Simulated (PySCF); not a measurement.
Gas-phase reaction: 3 B2O2 + 2 NF3 + 4 O = 2 B3O3F3 + 2 NO2

Method: PySCF energies plus ideal-gas RRHO corrections (1 bar). 'Table' is the NASA 1993 thermochemical table (part measured, part estimated). After a fit of one offset per element over all species, the range-separated, M06-2X, PBE0/def2-QZVP and CCSD(T)/def2-TZVPP enthalpies, where run, lie to one side of the table for NF3 (-20 kJ/mol), B3O3F3 (-22 kJ/mol): a fault of the table's entry, another state or a shared error of the levels is possible; this was not checked at source. † marks an energy on the PBE0/def2-TZVP geometry and frequencies. MP2 and CCSD(T) freeze the core. Open shells (unrestricted): O (multiplicity 3, electronic degeneracy 9), NO2 (multiplicity 2); the rest are closed-shell singlets. Spin-orbit splitting is ignored; it lowers the true energy and changes the entropy of O. MP2 isn't extrapolated to the basis-set limit; its ΔH°(298 K) is -4097.4 kJ in def2-SVP and -4139.0 kJ in def2-TZVPP. CCSD(T) isn't extrapolated to the basis-set limit. The harmonic model lacks anharmonicity and excited electronic states, which grow with temperature; levels with a mode under 35 cm⁻¹ are left out. The table's entry may be an old estimate for B2O2, B3O3F3 (not checked at source). Warning, large T1 diagnostic: B2O2 (CCSD(T)/def2-SVP†).

log10 K (1 bar standard state):

| T (K) | table | BLYP/def2-TZVP† | CCSD(T)/def2-SVP† | HF/def2-TZVP† | M06-2X/def2-TZVP† | MP2/def2-SVP† |
|---|---|---|---|---|---|---|
| 500 | 382.3 | 365.7 | 369.3 | 316.8 | 396.1 | 388.8 |
| 1000 | 171.3 | 162.4 | 164.2 | 138.0 | 177.6 | 174.0 |
| 1200 | 136.2 | 128.6 | 130.0 | 108.2 | 141.2 | 138.2 |
| 1600 | 92.2 | 86.2 | 87.3 | 70.9 | 95.7 | 93.4 |
| 1800 | 77.6 | 72.1 | 73.1 | 58.5 | 80.6 | 78.5 |
Ten kJ in ΔG° is worth 1.04 decades in K at 500 K and 0.29 at 1800 K.
